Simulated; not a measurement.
System: interstitial Rb in RbBr (Fm-3m) (charge state +1). Calculation: PBE, PAW (plane waves to 420 eV).

The input (the listed images of the starting path are left out):

Input for a build of the program from before 0.2:
```yaml
crystal:
  lattice:
    - [14.02704896, 0.0, 0.0]
    - [0.0, 14.02704896, 0.0]
    - [0.0, 0.0, 14.02704896]
  atoms:
    - { symbol: Rb, position: [-0.0211577, 0.02135733, 0.02172146] }
    - { symbol: Rb, position: [-0.00106946, 0.00112525, 0.49827612] }
    - { symbol: Rb, position: [-0.00097556, 0.4979786, 0.00162261] }
    - { symbol: Rb, position: [-0.00015215, 0.49670094, 0.49720634] }
    - { symbol: Rb, position: [0.50230807, 0.0013602, 0.00164022] }
    - { symbol: Rb, position: [0.50340146, 0.00026091, 0.49717745] }
    - { symbol: Rb, position: [0.5034886, 0.49691051, 0.00080969] }
    - { symbol: Rb, position: [0.50025427, 0.49988095, 0.50040749] }
    - { symbol: Br, position: [0.25429238, 0.0044262, 0.00466143] }
    - { symbol: Br, position: [0.25046158, 0.00046806, 0.49620367] }
    - { symbol: Br, position: [0.2505593, 0.4959109, 0.00097757] }
    - { symbol: Br, position: [0.24931912, 0.50081181, 0.50131692] }
    - { symbol: Br, position: [0.74594575, 0.00071032, 0.00108804] }
    - { symbol: Br, position: [0.75088125, -0.00057634, 0.50147391] }
    - { symbol: Br, position: [0.75099431, 0.50113144, -0.0000093] }
    - { symbol: Br, position: [0.750806, 0.50092555, 0.50148227] }
    - { symbol: Rb, position: [-0.00015982, 0.25353842, 0.25392787] }
    - { symbol: Rb, position: [-0.00110667, 0.25223432, 0.74955279] }
    - { symbol: Rb, position: [-0.00106394, 0.74918496, 0.25257023] }
    - { symbol: Rb, position: [-0.02156236, 0.72856019, 0.728945] }
    - { symbol: Rb, position: [0.50027072, 0.25051268, 0.25091217] }
    - { symbol: Rb, position: [0.50340574, 0.25351246, 0.75050771] }
    - { symbol: Rb, position: [0.50342303, 0.75011015, 0.25380559] }
    - { symbol: Rb, position: [0.50226044, 0.74901719, 0.74933803] }
    - { symbol: Br, position: [0.24933805, 0.24936184, 0.24976805] }
    - { symbol: Br, position: [0.25043739, 0.25432744, 0.75016577] }
    - { symbol: Br, position: [0.25048084, 0.7497783, 0.25457534] }
    - { symbol: Br, position: [0.25450479, 0.74544267, 0.74574886] }
    - { symbol: Br, position: [0.75078844, 0.24958477, 0.24999522] }
    - { symbol: Br, position: [0.75086518, 0.2492871, 0.75145331] }
    - { symbol: Br, position: [0.75090729, 0.75103958, 0.24966013] }
    - { symbol: Br, position: [0.74579662, 0.74968983, 0.75010275] }
    - { symbol: Rb, position: [0.25113605, 0.00133354, 0.25263919] }
    - { symbol: Rb, position: [0.2716915, 0.02187294, 0.7287309] }
    - { symbol: Rb, position: [0.25022125, 0.49683038, 0.25388302] }
    - { symbol: Rb, position: [0.25114315, 0.49775975, 0.74938596] }
    - { symbol: Rb, position: [0.74673759, 0.00054733, 0.25392603] }
    - { symbol: Rb, position: [0.74780974, 0.00123412, 0.74954317] }
    - { symbol: Rb, position: [0.74981443, 0.50009442, 0.25092299] }
    - { symbol: Rb, position: [0.7466826, 0.49678983, 0.75051006] }
    - { symbol: Br, position: [-0.00040454, 0.00069042, 0.25462119] }
    - { symbol: Br, position: [-0.00420017, 0.00421441, 0.74633577] }
    - { symbol: Br, position: [0.000756, 0.50111824, 0.24966876] }
    - { symbol: Br, position: [-0.00043145, 0.49585165, 0.75011351] }
    - { symbol: Br, position: [0.49919316, -0.00043685, 0.24970253] }
    - { symbol: Br, position: [0.50423785, 0.00058849, 0.7501103] }
    - { symbol: Br, position: [0.49924457, 0.5010862, 0.24982448] }
    - { symbol: Br, position: [0.49921255, 0.50094485, 0.75135929] }
    - { symbol: Rb, position: [0.25122716, 0.25236938, 0.00172048] }
    - { symbol: Rb, position: [0.25017378, 0.25339053, 0.49721292] }
    - { symbol: Rb, position: [0.27158844, 0.7285318, 0.02202627] }
    - { symbol: Rb, position: [0.25116295, 0.74889215, 0.49804636] }
    - { symbol: Rb, position: [0.74682313, 0.25356563, 0.0009556] }
    - { symbol: Rb, position: [0.74979256, 0.25035497, 0.50052665] }
    - { symbol: Rb, position: [0.74790038, 0.74918708, 0.00162117] }
    - { symbol: Rb, position: [0.74669091, 0.74995442, 0.4971817] }
    - { symbol: Br, position: [-0.00032508, 0.25427442, 0.00108682] }
    - { symbol: Br, position: [0.00073176, 0.24918556, 0.50147549] }
    - { symbol: Br, position: [-0.00396207, 0.74614851, 0.00444063] }
    - { symbol: Br, position: [-0.00041554, 0.74959788, 0.49621188] }
    - { symbol: Br, position: [0.49928748, 0.24940673, -0.00004231] }
    - { symbol: Br, position: [0.49919872, 0.24928233, 0.50148877] }
    - { symbol: Br, position: [0.50424937, 0.74982895, 0.00088953] }
    - { symbol: Br, position: [0.49922819, 0.75082498, 0.50126827] }
    - { symbol: Rb, position: [0.12567273, 0.87494497, 0.87498654] }
  symmetry: { detect: false }
basis:
  ecutwfc: 420
  ecutrho_ratio: 4
  xc_grid: 2
kpoints:
  mp_grid: { grid: [1, 1, 1] }
hamiltonian:
  xc: pbe
  dispersion: none
  pseudopotentials: { kind: paw }
total_charge: 1
scf:
  occupations: { method: fermi_dirac, width: 0.01 }
  n_bands: 281
  lower_state_search: "off"
neb:
  images: 5
  f_tol: 0.05
  max_iterations: 50
  parallel_images: "off"
  order_check: false
  initial_path:
    images:
      # ...
  final_atoms:
    - { symbol: Rb, position: [-0.00086611, 0.0013286, 0.00294106] }
    - { symbol: Rb, position: [-0.02109819, 0.02141684, 0.47949572] }
    - { symbol: Rb, position: [-0.00000177, 0.49685768, 0.00403973] }
    - { symbol: Rb, position: [-0.00110106, 0.49795107, 0.49957696] }
    - { symbol: Rb, position: [0.5035582, 0.00041129, 0.00401084] }
    - { symbol: Rb, position: [0.50228054, 0.0012347, 0.49959457] }
    - { symbol: Rb, position: [0.50037819, 0.50000487, 0.00080969] }
    - { symbol: Rb, position: [0.50334863, 0.49677054, 0.50040749] }
    - { symbol: Br, position: [0.25066126, 0.00067468, 0.0050053] }
    - { symbol: Br, position: [0.25411063, 0.00422121, 0.49677655] }
    - { symbol: Br, position: [0.24943416, 0.50103095, -0.00005109] }
    - { symbol: Br, position: [0.25043019, 0.49600977, 0.50032765] }
    - { symbol: Br, position: [0.75107358, -0.00047262, -0.00025831] }
    - { symbol: Br, position: [0.74598472, 0.00058422, 0.50013036] }
    - { symbol: Br, position: [0.75097681, 0.50106042, -0.00027159] }
    - { symbol: Br, position: [0.75085241, 0.50097166, 0.50125949] }
    - { symbol: Rb, position: [-0.00028819, 0.25352155, 0.24729115] }
    - { symbol: Rb, position: [-0.00097498, 0.2524494, 0.75167401] }
    - { symbol: Rb, position: [-0.0010744, 0.74912309, 0.24857799] }
    - { symbol: Rb, position: [-0.0216138, 0.72856764, 0.77248628] }
    - { symbol: Rb, position: [0.50016472, 0.25044471, 0.25029419] }
    - { symbol: Rb, position: [0.50346931, 0.25357654, 0.75070712] }
    - { symbol: Rb, position: [0.50342876, 0.75003789, 0.24733416] }
    - { symbol: Rb, position: [0.50249939, 0.74911599, 0.75183122] }
    - { symbol: Br, position: [0.24921956, 0.24935185, 0.25155705] }
    - { symbol: Br, position: [0.25056931, 0.25446252, 0.75111443] }
    - { symbol: Br, position: [0.25048084, 0.7497783, 0.24664184] }
    - { symbol: Br, position: [0.25481647, 0.74575435, 0.75546832] }
    - { symbol: Br, position: [0.75067437, 0.2494707, 0.25122196] }
    - { symbol: Br, position: [0.75097204, 0.24939396, 0.74976387] }
    - { symbol: Br, position: [0.7508973, 0.75092109, 0.25144913] }
    - { symbol: Br, position: [0.7459317, 0.74982175, 0.75105141] }
    - { symbol: Rb, position: [0.25107418, 0.00132308, 0.24864695] }
    - { symbol: Rb, position: [0.27169895, 0.0218215, 0.77227218] }
    - { symbol: Rb, position: [0.25014899, 0.49683611, 0.24741159] }
    - { symbol: Rb, position: [0.25124195, 0.4979987, 0.75187915] }
    - { symbol: Rb, position: [0.74672072, 0.00041896, 0.24728931] }
    - { symbol: Rb, position: [0.74802482, 0.00136581, 0.75166439] }
    - { symbol: Rb, position: [0.74974646, 0.49998842, 0.25030501] }
    - { symbol: Rb, position: [0.74674668, 0.4968534, 0.75070947] }
    - { symbol: Br, position: [-0.00043128, 0.00066368, 0.24659599] }
    - { symbol: Br, position: [-0.00395527, 0.00445931, 0.75488141] }
    - { symbol: Br, position: [0.00069599, 0.50106598, 0.25151465] }
    - { symbol: Br, position: [-0.00032935, 0.49602129, 0.75110688] }
    - { symbol: Br, position: [0.4991409, -0.00049686, 0.25154842] }
    - { symbol: Br, position: [0.50440749, 0.00069059, 0.75110367] }
    - { symbol: Br, position: [0.49917294, 0.50101457, 0.2513927] }
    - { symbol: Br, position: [0.49931429, 0.50104659, 0.74985789] }
    - { symbol: Rb, position: [0.25030472, 0.25356823, 0.00403548] }
    - { symbol: Rb, position: [0.25107206, 0.25235876, 0.49959601] }
    - { symbol: Rb, position: [0.25136699, 0.74909619, 0.00317082] }
    - { symbol: Rb, position: [0.27172734, 0.7286707, 0.47919091] }
    - { symbol: Rb, position: [0.74990417, 0.25046658, 0.00069053] }
    - { symbol: Rb, position: [0.74669351, 0.25343601, 0.50026158] }
    - { symbol: Rb, position: [0.74686861, 0.75008536, 0.00400426] }
    - { symbol: Rb, position: [0.74788976, 0.74903198, 0.4994967] }
    - { symbol: Br, position: [0.00083548, 0.24937789, -0.00025673] }
    - { symbol: Br, position: [-0.00045118, 0.25431339, 0.50012914] }
    - { symbol: Br, position: [-0.00020892, 0.74979756, 0.00501351] }
    - { symbol: Br, position: [-0.00416706, 0.74596676, 0.49655575] }
    - { symbol: Br, position: [0.49933359, 0.24945314, -0.00026509] }
    - { symbol: Br, position: [0.4991277, 0.24926483, 0.50122648] }
    - { symbol: Br, position: [0.49944733, 0.75094002, -0.00009974] }
    - { symbol: Br, position: [0.50434824, 0.74969984, 0.50023961] }
    - { symbol: Rb, position: [0.12531417, 0.87458641, 0.62623064] }
output:
  forces: true
```

Output (shortened: later set-up and iteration lines, positions, band rows, forces cut):

```
WARN dft: RAYON_NUM_THREADS=4 ignored (pool sized by the plan → 4); use --threads N
Pseudopotentials: kind: paw
Pseudopotential: Rb, paw, valence charge 9
Pseudopotential: Br, paw, valence charge 7
Functional definition: PBE
NEB image 0
Crystal: 65 atoms, lattice volume = 2759.936 Å³
Basis set: ecut = 420 eV, 54171 PW (Γ), exchange–correlation on 192×192×192 points (8 copies of the dense FFT grid, shifted against one another)
Bands: 281, of which v1, the nominal top of the filled ones, is band 260 counted from 1 (259 counted from 0)
Symmetry: 1 space group operations
k-points: 1
Initial density: superposition of atomic densities (neutral atoms scaled as one to the charged cell's electrons …
Initial wavefunctions: pseudopotential atomic-orbital guess
Eigensolver: davidson (1 slots, one band per worker (no LLC map))
Functional: x = pbe(κ = 0.804, μ = 0.2195149727645171), c = pbe(β = 0.06672455060314922)
SCF iter   1: F=—  HF=-197000.798449 eV  |F-HF|=—  |Δ(HF+E_count)|=         —  Δρ=1.25e-3  dr2=7.14e-2  ethr=1.77e-3  ⟨swp⟩=10.0  Hψ=1361  notcnv=0
all-band conjugate gradients solve this SCF's bands
preconditioner: auto → Resta (q_TF=auto, 2.066 Å⁻¹)
SCF iter   2: F=—  HF=-197000.771451 eV  |F-HF|=—  |Δ(HF+E_count)|=   2.70e-2  Δρ=4.70e-4  dr2=1.45e-2  ethr=1.37e-5  ⟨swp⟩=3.0  Hψ=584  notcnv=0  defer=16
SCF iter   3: F=—  HF=-197000.766765 eV  |F-HF|=—  |Δ(HF+E_count)|=   4.69e-3  Δρ=1.65e-4  dr2=1.01e-3  ethr=2.79e-6  ⟨swp⟩=2.0  Hψ=530  notcnv=0  defer=16
SCF iter   4: F=—  HF=-197000.767110 eV  |F-HF|=—  |Δ(HF+E_count)|=   3.45e-4  Δρ=4.95e-5  dr2=8.96e-5  ethr=1.95e-7  ⟨swp⟩=2.0  Hψ=492  notcnv=0  defer=16
SCF iter   5: F=—  HF=-197000.767808 eV  |F-HF|=—  |Δ(HF+E_count)|=   6.97e-4  Δρ=1.34e-5  dr2=6.85e-6  ethr=1.72e-8  ⟨swp⟩=2.0  Hψ=495  notcnv=0  defer=16
SCF iter   6: F=—  HF=-197000.767829 eV  |F-HF|=—  |Δ(HF+E_count)|=   2.18e-5  Δρ=3.62e-6  dr2=4.84e-7  ethr=1.32e-9  ⟨swp⟩=2.0  Hψ=489  notcnv=0  defer=16
SCF iter   7: F=-197000.767830 eV  HF=-197000.767830 eV  |F-HF|=6.25e-8  |Δ(HF+E_count)|=   7.10e-7  Δρ=1.05e-6  dr2=3.40e-8  ethr=1.92e-11  ⟨swp⟩=4.0  Hψ=1065  notcnv=0
SCF 1 converged in 7 iterations: F = -197000.767830 eV  dr2 = 3.40e-8
NSCF: frozen V_eff on 1 k-points
SCF 2 converged in 7 iterations: F = -197000.767830 eV  dr2 = 3.41e-8
NSCF: frozen V_eff on 1 k-points
SCF 3 converged in 7 iterations: F = -197000.687750 eV  dr2 = 3.32e-8
SCF 4 converged in 7 iterations: F = -197000.467177 eV  dr2 = 2.56e-8
SCF 5 converged in 7 iterations: F = -197000.252681 eV  dr2 = 3.00e-8
SCF 6 converged in 7 iterations: F = -197000.455082 eV  dr2 = 2.50e-8
SCF 7 converged in 7 iterations: F = -197000.683452 eV  dr2 = 3.21e-8
density extrapolation: transplant  |δρ|_rms = 1.544e-2 e/Å³  SAD shift = 7.696e-3 e/Å³
SCF 8 converged in 6 iterations: F = -197000.688950 eV  dr2 = 1.03e-8
density extrapolation: transplant  |δρ|_rms = 1.544e-2 e/Å³  SAD shift = 1.234e-2 e/Å³
SCF 9 converged in 6 iterations: F = -197000.476202 eV  dr2 = 8.61e-8
density extrapolation: transplant  |δρ|_rms = 1.545e-2 e/Å³  SAD shift = 1.268e-2 e/Å³
SCF 10 converged in 6 iterations: F = -197000.287344 eV  dr2 = 8.07e-8
density extrapolation: transplant  |δρ|_rms = 1.544e-2 e/Å³  SAD shift = 1.113e-2 e/Å³
SCF 11 converged in 6 iterations: F = -197000.472785 eV  dr2 = 7.58e-8
density extrapolation: transplant  |δρ|_rms = 1.544e-2 e/Å³  SAD shift = 7.775e-3 e/Å³
SCF 12 converged in 6 iterations: F = -197000.687798 eV  dr2 = 1.17e-8
density extrapolation: transplant  |δρ|_rms = 1.544e-2 e/Å³  SAD shift = 7.612e-3 e/Å³
SCF 13 converged in 6 iterations: F = -197000.685968 eV  dr2 = 1.34e-8
density extrapolation: transplant  |δρ|_rms = 1.544e-2 e/Å³  SAD shift = 1.431e-2 e/Å³
SCF 14 converged in 6 iterations: F = -197000.478446 eV  dr2 = 7.33e-8
density extrapolation: transplant  |δρ|_rms = 1.544e-2 e/Å³  SAD shift = 2.180e-2 e/Å³
SCF 15 converged in 7 iterations: F = -197000.301838 eV  dr2 = 1.38e-8
density extrapolation: transplant  |δρ|_rms = 1.544e-2 e/Å³  SAD shift = 1.600e-2 e/Å³
SCF 16 converged in 6 iterations: F = -197000.473694 eV  dr2 = 8.29e-8
density extrapolation: transplant  |δρ|_rms = 1.544e-2 e/Å³  SAD shift = 8.832e-3 e/Å³
SCF 17 converged in 6 iterations: F = -197000.683967 eV  dr2 = 1.54e-8
density extrapolation: transplant  |δρ|_rms = 1.544e-2 e/Å³  SAD shift = 2.436e-3 e/Å³
SCF 18 converged in 5 iterations: F = -197000.685956 eV  dr2 = 4.78e-8
density extrapolation: transplant  |δρ|_rms = 1.544e-2 e/Å³  SAD shift = 3.846e-3 e/Å³
SCF 19 converged in 5 iterations: F = -197000.478064 eV  dr2 = 6.89e-8
density extrapolation: transplant  |δρ|_rms = 1.544e-2 e/Å³  SAD shift = 5.770e-3 e/Å³
SCF 20 converged in 6 iterations: F = -197000.306202 eV  dr2 = 4.23e-9
density extrapolation: transplant  |δρ|_rms = 1.544e-2 e/Å³  SAD shift = 4.016e-3 e/Å³
SCF 21 converged in 5 iterations: F = -197000.478707 eV  dr2 = 7.29e-8
density extrapolation: transplant  |δρ|_rms = 1.544e-2 e/Å³  SAD shift = 2.330e-3 e/Å³
SCF 22 converged in 5 iterations: F = -197000.686042 eV  dr2 = 4.29e-8
density extrapolation: transplant  |δρ|_rms = 1.544e-2 e/Å³  SAD shift = 8.142e-4 e/Å³
SCF 23 converged in 4 iterations: F = -197000.686805 eV  dr2 = 8.33e-8
density extrapolation: transplant  |δρ|_rms = 1.544e-2 e/Å³  SAD shift = 2.534e-3 e/Å³
SCF 24 converged in 5 iterations: F = -197000.481048 eV  dr2 = 3.14e-8
density extrapolation: transplant  |δρ|_rms = 1.544e-2 e/Å³  SAD shift = 3.615e-3 e/Å³
SCF 25 converged in 5 iterations: F = -197000.308971 eV  dr2 = 5.34e-8
density extrapolation: transplant  |δρ|_rms = 1.544e-2 e/Å³  SAD shift = 2.354e-3 e/Å³
SCF 26 converged in 5 iterations: F = -197000.480407 eV  dr2 = 2.81e-8
density extrapolation: transplant  |δρ|_rms = 1.544e-2 e/Å³  SAD shift = 8.254e-4 e/Å³
SCF 27 converged in 4 iterations: F = -197000.686641 eV  dr2 = 8.55e-8
NSCF: frozen V_eff on 1 k-points
NSCF: frozen V_eff on 1 k-points
NSCF: frozen V_eff on 1 k-points
NSCF: frozen V_eff on 1 k-points
NSCF: frozen V_eff on 1 k-points
SCF converged after 5 iterations
Stability not checked (too_few_readings)
Free energy (F): -197000.308971 eV
Harris-Foulkes:  -197000.308971 eV  (|F-HF|=2.67e-8)
Internal energy: -197000.308971 eV  (E = F + TS)
E sigma→0 (E₀):  -197000.308971 eV
Fermi energy:    3.017101 eV
--- Per-component energies (eV) ---
  E_band       = -3707.432341
  E_kinetic    = 10649.005764
  E_local      = -26997.449937  (includes V_loc(G=0)·N_el)
  E_nonlocal   = 7956.694448
  E_hartree    = 7069.412556
  E_xc         = -12800.792017
  E_vxc        = -7865.978023  (∫ρ·V_xc dr)
  E_paw        = -158283.621655  (= ΣΔE_a)
  E_vpaw       = -1588.532840  (= ΣTr[D̂ρ^β])
  E_aug_tail   = -0.000032  (compensation charges beyond the density's cutoff)
  E_ewald      = -24593.558099
  E_smearing   = -0.000000  (= −TS)
  E_closure    = -0.000000  (closes the sum)
  E_deformation_potential = 8.955933  (in the stress; not in F)
  Σ components = -197000.308971   (vs F -197000.308971, Δ=0.00e0)
  [band-id]    e_kinetic+e_local+e_nonlocal+2·e_hartree+e_vxc+e_vpaw+e_augmentation_tail = -3707.435507   (vs E_band -3707.432341, Δ=-3.17e-3)
--- Band table (eV) ---
  band table: 281 of 281 bands, residual norms ≤ 1.0e-3 eV
--- NEB band (7 images, 5 band iterations, 159 SCF iterations) ---
  forward barrier  = 0.458859 eV
  backward barrier = 0.458859 eV
  lagrangian_above_aufbau_ev (what the smearing adds, to first order; not taken off the barriers): saddle image -0.000000 eV, end points -0.000000 and -0.000000 eV
  climbing image's point = of an order that was not read
  energies are F+E_penalty+E_count in eV, relative to image 0
  climbing-image geometry (image 3):
  cell:  # Å, volume = 2759.9355 Å³
    - [14.02704896, 0.0, 0.0]
    - [0.0, 14.02704896, 0.0]
    - [0.0, 0.0, 14.02704896]
```
